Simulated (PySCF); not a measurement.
Gas-phase reaction: CH₂CHF = HF + 2 CH

Method: PySCF energies plus ideal-gas RRHO corrections (1 bar). † marks an energy on the PBE0/def2-TZVP geometry and frequencies; other levels use their own. 6-31G* has spherical d functions here. Open shells (unrestricted): CH (multiplicity 2); the rest are closed-shell singlets. Spin-orbit splitting is ignored; it lowers the true energy and changes the entropy of CH. B3LYP is the form with VWN-RPA correlation. Warning, spin contamination: CH (B3LYP/def2-TZVP†, BLYP/def2-TZVP†, M06-2X/def2-TZVP†, PBE/def2-SVP, PBE/def2-TZVP†, PBE0/def2-QZVP†, PBE0/def2-SVP†, PBE0/def2-TZVP, r2SCAN/def2-TZVP†, ωB97M-V/def2-TZVP†).

```csv
level,"ΔH°(298 K), kJ"
B3LYP/6-31G*,?
B3LYP/def2-TZVP†,1063
BLYP/def2-TZVP†,1061
M06-2X/def2-TZVP†,1086
PBE/def2-SVP,?
PBE/def2-TZVP†,?
PBE0/def2-QZVP†,1098
PBE0/def2-SVP†,1147
PBE0/def2-TZVP,?
r2SCAN/def2-TZVP†,1098
ωB97M-V/def2-TZVP†,1080
```

Problem. Some entries are withheld; supply them.

Solution. 
- B3LYP/6-31G*, ΔH°(298 K), kJ: 1120
- PBE/def2-SVP, ΔH°(298 K), kJ: 1184
- PBE/def2-TZVP†, ΔH°(298 K), kJ: 1133
- PBE0/def2-TZVP, ΔH°(298 K), kJ: 1105
